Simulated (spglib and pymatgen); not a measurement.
**SmNiB$_{4}$ in I4/mmm**

```cif
data_B32Ni8Sm8
_chemical_formula_sum 'Sm8 Ni8 B32'
_space_group_name_H-M_alt 'I4/mmm'
_space_group_IT_number 139
_space_group_name_Hall '-I 4 2'
_cell_length_a 7.60124
_cell_length_b 7.60124
_cell_length_c 8.57931
_cell_angle_alpha 90.000
_cell_angle_beta 90.000
_cell_angle_gamma 90.000
loop_
_atom_site_label
_atom_site_type_symbol
_atom_site_symmetry_multiplicity
_atom_site_Wyckoff_symbol
_atom_site_fract_x
_atom_site_fract_y
_atom_site_fract_z
_atom_site_occupancy
Sm1 Sm 4 d 0.00000 0.50000 0.25000 1
Sm2 Sm 4 e 0.00000 0.00000 0.20496 1
Ni1 Ni 8 j 0.00000 0.22685 0.50000 1
B1 B 16 m 0.26605 0.26605 0.15177 1
B2 B 16 l 0.11241 0.27671 0.00000 1
```

### Question
Decompose the zone-centre vibrations into irreducible representations and say which are IR or Raman active.

### Answer
Point group 4/mmm, 24 atoms in the primitive cell, 72 modes. Γ = 6A1g + 4A2g + 5B1g + 5B2g + 8Eg + 2A1u + 6A2u + 3B1u + 3B2u + 11Eu. Acoustic: A2u + Eu. IR active: 5A2u + 10Eu. Raman active: 6A1g + 5B1g + 5B2g + 8Eg. Silent: 4A2g + 2A1u + 3B1u + 3B2u. (Labels as in phonopy's character tables, standard setting.)

Coordinates from mp-979948 of the Materials Project (computed, not measured). Analysis: spglib and pymatgen, 0.01 Å.
